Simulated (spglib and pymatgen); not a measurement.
Simulated powder pattern, Cu Kα1, λ = 1.54056 Å (kinematic, ideal powder, no thermal factors, no anomalous dispersion; the 14 strongest lines at most, above 1 %, up to 2θ = 90°):

| 2θ (°) | I/Imax (%) |
|---|---|
| 24.01 | 69 |
| 24.08 | 20 |
| 28.17 | 100 |
| 28.30 | 97 |
| 28.32 | 99 |
| 29.54 | 24 |
| 29.56 | 28 |
| 44.97 | 29 |
| 44.99 | 24 |
| 49.16 | 73 |
| 49.32 | 19 |
| 49.35 | 17 |
| 57.80 | 17 |
| 68.62 | 18 |

Q: To which candidate does the pattern belong?
A) CsVNiF6, Imma (No. 74), a = 7.3442 Å, b = 7.5892 Å, c = 10.4642 Å, α = β = γ = 90.00°
B) CsCrNiF6, Imma (No. 74), a = 7.3798 Å, b = 7.3852 Å, c = 10.5089 Å, α = β = γ = 90.00°
C) Cs2NaCrF6, R-3m, hexagonal axes (No. 166), a = b = 6.3592 Å, c = 30.9764 Å, α = β = 90.00°, γ = 120.00°
D) CsCrFeF6, Imma (No. 74), a = 7.4767 Å, b = 7.5064 Å, c = 10.7871 Å, α = β = γ = 90.00°

A: B, CsCrNiF6, Imma (No. 74), a = 7.3798 Å, b = 7.3852 Å, c = 10.5089 Å, α = β = γ = 90.00°

Other candidates: CsVNiF6, DFT-relaxed, Materials Project mp-1228899; Cs2NaCrF6, DFT-relaxed, Materials Project mp-557047; CsCrFeF6, DFT-relaxed, Materials Project mp-1225950.

The structure is the DFT-relaxed one (GGA, GGA+U or r2SCAN) of Materials Project entry mp-1229022. Worked out with spglib and pymatgen to 0.01 Å.
